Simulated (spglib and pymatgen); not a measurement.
```yaml
crystal:
  lattice:
    - [7.83756, 0.00000, 0.00000]
    - [0.00000, 11.42146, 0.00000]
    - [0.00000, 0.00000, 3.86683]
  atoms:
    - { symbol: Sm, position: [0.53495, 0.17300, 0.50000] }
    - { symbol: Sm, position: [0.46505, 0.82700, 0.50000] }
    - { symbol: Sm, position: [0.03495, 0.32700, 0.50000] }
    - { symbol: Sm, position: [0.96505, 0.67300, 0.50000] }
    - { symbol: Sn, position: [0.50000, 0.50000, 0.00000] }
    - { symbol: Sn, position: [0.00000, 0.00000, 0.00000] }
    - { symbol: S, position: [0.67055, 0.40858, 0.50000] }
    - { symbol: S, position: [0.32945, 0.59142, 0.50000] }
    - { symbol: S, position: [0.17055, 0.09142, 0.50000] }
    - { symbol: S, position: [0.82945, 0.90858, 0.50000] }
    - { symbol: S, position: [0.82875, 0.19402, 0.00000] }
    - { symbol: S, position: [0.17125, 0.80598, 0.00000] }
    - { symbol: S, position: [0.32875, 0.30598, 0.00000] }
    - { symbol: S, position: [0.67125, 0.69402, 0.00000] }
    - { symbol: S, position: [0.50000, 0.00000, 0.00000] }
    - { symbol: S, position: [0.00000, 0.50000, 0.00000] }
```

**Question.** Compute the reciprocal basis b1, b2, b3 (a_i·b_j = 2π δ_ij).

**Answer.** rows in 1/Å:
```
0.8017  0.0000  0.0000
0.0000  0.5501  0.0000
0.0000  0.0000  1.6249
```

Zone volume 0.7166 Å⁻³.

**Question.** Reduce the Γ-centred 3×2×6 Monkhorst–Pack mesh by symmetry and time reversal: how many points are left?

**Answer.** 16 of 36.

Structure: Materials Project mp-7355, relaxed with DFT. Worked out with spglib and pymatgen to 0.01 Å.
